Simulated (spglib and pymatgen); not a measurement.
Film: TiSb2, I4/mcm (No. 140), a = b = 6.7029 Å, c = 5.7960 Å, α = β = γ = 90.00°.

Substrate: CaF2, Fm-3m (No. 225), a = b = c = 5.5160 Å, α = β = γ = 90.00°; face (001).

How well do low-index faces of TiSb2 match CaF2 (001)? Give a small common cell within about 3 % in length and 1 % in angle.

Several could match; the one computed here: lattice matching after Zur and McGill, cells up to 250 Å², about 3 % in length and 1 % in angle, strain as put on the film; geometry alone, chemistry at the interface ignored.

```json
[
 {"film face": "(001)", "film meshes": "none", "substrate meshes": "–", "area (Å²)": "–", "side 1 (Å)": "–", "side 2 (Å)": "–", "angle (°)": "–", "strain 1 (%)": "–", "strain 2 (%)": "–"},
 {"film face": "(100)", "film meshes": "none", "substrate meshes": "–", "area (Å²)": "–", "side 1 (Å)": "–", "side 2 (Å)": "–", "angle (°)": "–", "strain 1 (%)": "–", "strain 2 (%)": "–"},
 {"film face": "(110)", "film meshes": "8", "substrate meshes": "15", "area (Å²)": "228.2", "side 1 (Å)": "11.70", "side 2 (Å)": "19.50", "angle (°)": "90.0", "strain 1 (%)": "+0.9", "strain 2 (%)": "+2.9"},
 {"film face": "(101)", "film meshes": "7", "substrate meshes": "14", "area (Å²)": "213.0", "side 1 (Å)": "14.06", "side 2 (Å)": "16.08", "angle (°)": "70.3", "strain 1 (%)": "+2.6", "strain 2 (%)": "+0.1"}
]
```

CaF2: Structure: Materials Project mp-2741, relaxed with DFT.

Coordinates from mp-568 of the Materials Project (computed, not measured). By spglib and pymatgen, symprec 0.01 Å.
